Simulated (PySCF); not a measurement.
Gas-phase reaction: 3 BS + 4 NH3 ⇌ borazine + N + 3 H2S

Energies from PySCF (xtb for GFN2), thermal terms from the rigid-rotor harmonic-oscillator model, ideal gas at 1 bar. † marks an energy on the PBE0/def2-TZVP geometry and frequencies; other levels use their own. MP2 and CCSD(T) freeze the core. 6-31G* has spherical d functions here. Open shells (unrestricted): BS (multiplicity 2), N (multiplicity 4); the rest are closed-shell singlets. GFN2 has no spin-polarisation term. B3LYP is the form with VWN-RPA correlation. MP2 isn't extrapolated to the basis-set limit; its ΔH°(298 K) is -852.2 kJ in def2-SVP and -790.0 kJ in def2-TZVPP. CCSD(T) isn't extrapolated to the basis-set limit. The harmonic model lacks anharmonicity and excited electronic states, which grow with temperature; levels with a mode under 35 cm⁻¹ are left out. Warning, large T1 diagnostic: BS (CCSD(T)/def2-SVP†). Warning, spin contamination: BS (CCSD(T)/def2-SVP†, MP2/def2-SVP†).

| level | ΔE electronic, kJ | ΔH°(298 K), kJ | ΔS°(298 K), J/K | ΔG°(800 K), kJ |
|---|---|---|---|---|
| B3LYP/def2-TZVP† | -750 | -782 | -360 | -497 |
| CCSD(T)/def2-SVP† | -814 | -846 | -360 | -561 |
| GFN2-xTB | -608 | -652 | -357 | -372 |
| HF/6-31G* | -939 | -975 | -362 | -687 |
| MP2/def2-SVP† | -820 | -852 | -360 | -567 |
| PBE/def2-TZVP† | -699 | -731 | -360 | -446 |
| PBE0/def2-TZVP | -772 | -804 | -360 | -519 |
| r2SCAN/def2-TZVP† | -741 | -774 | -360 | -488 |
| ωB97M-V/def2-TZVP† | -819 | -852 | -360 | -566 |
| ωB97X-V/def2-TZVP† | -832 | -864 | -360 | -579 |
ΔH° is lowest at HF/6-31G* and highest at GFN2-xTB. No reference value is set beside these.
